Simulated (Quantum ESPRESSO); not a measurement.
## How a calculation on ZrO2 (P4_2/nmc, 6 atoms in the cell) responds to its settings

```yaml
crystal:
  lattice:
    - [3.65597, 0.00000, 0.00000]
    - [0.00000, 3.65597, 0.00000]
    - [0.00000, 0.00000, 5.30615]
  atoms:
    - { symbol: Zr, position: [0.00000, 0.00000, 0.00000] }
    - { symbol: Zr, position: [0.50000, 0.50000, 0.50000] }
    - { symbol: O, position: [0.00000, 0.50000, 0.30177] }
    - { symbol: O, position: [0.00000, 0.50000, 0.80177] }
    - { symbol: O, position: [0.50000, 0.00000, 0.19823] }
    - { symbol: O, position: [0.50000, 0.00000, 0.69823] }
```

Base run A: PBE, PSlibrary PAW (PBE, semicore) pseudopotentials (Quantum ESPRESSO), self-consistent single point.

Its settings: ecutwfc = 55 Ry; ecutrho = 330 Ry; occupations = fixed; potentials = {Zr: Zr.pbe-spn-kjpaw_psl.1.0.0.UPF, O: O.pbe-n-kjpaw_psl.0.1.UPF}; K_POINTS = automatic 7 7 5 0 0 0; nbnd = 28; conv_thr = 1e-10 Ry.

The starting cell comes from a database of computed structures (which also holds hypothetical and non-ambient phases and stackings), without a prior relaxation at this level. Its lattice was rescaled by a random factor within 2.5 % of one. In the base run, with a pressure of about -6 GPa the cell is away from its equilibrium volume at this level.

A dash stands where there is no value to compare (another energy zero or no entropy term, no result, no spin, no clean gap, or a mesh too coarse for one). Absolute energies have different zeros for different potentials, functionals, Hubbard and dispersion terms and are not compared across them.

Runs:
- B: HUBBARD: default → ortho-atomic; U Zr-4d 1 eV [PBE+U]
- C: HUBBARD: default → ortho-atomic; U Zr-4d 2 eV [PBE+U]
- D: HUBBARD: default → ortho-atomic; U Zr-4d 3 eV [PBE+U]
- E: HUBBARD: default → ortho-atomic; U Zr-4d 4 eV [PBE+U]
- F: HUBBARD: default → ortho-atomic; U Zr-4d 5 eV [PBE+U]
- G: HUBBARD: default → ortho-atomic; U Zr-4d 6 eV [PBE+U]
- H: HUBBARD: default → ortho-atomic; U Zr-4d 7 eV [PBE+U]
- I: HUBBARD: default → ortho-atomic; U Zr-4d 8 eV [PBE+U]

| run | pressure (GPa) | largest force (eV/Å) | gap on the mesh (eV) | Hubbard energy (eV/atom) |
|---|---|---|---|---|
| A | -6.49 | 0.225 | 3.892 | – |
| B | -5.45 | 0.158 | 4.095 | 0.269 |
| C | -4.35 | 0.089 | 4.310 | 0.527 |
| D | -3.19 | 0.019 | 4.538 | 0.775 |
| E | -1.96 | 0.053 | 4.778 | 1.013 |
| F | -0.67 | 0.126 | 5.032 | 1.239 |
| G | 0.68 | 0.199 | 5.297 | 1.454 |
| H | 2.10 | 0.272 | 5.575 | 1.658 |
| I | 3.58 | 0.345 | 5.826 | 1.850 |

Run B against A: The pressure goes from -6.49 to -5.45 GPa, the largest force goes from 0.225 to 0.158 eV/Å and the gap on the mesh goes from 3.892 to 4.095 eV.

Run D against A: The pressure goes from -6.49 to -3.19 GPa, the largest force goes from 0.225 to 0.019 eV/Å and the gap on the mesh goes from 3.892 to 4.538 eV.
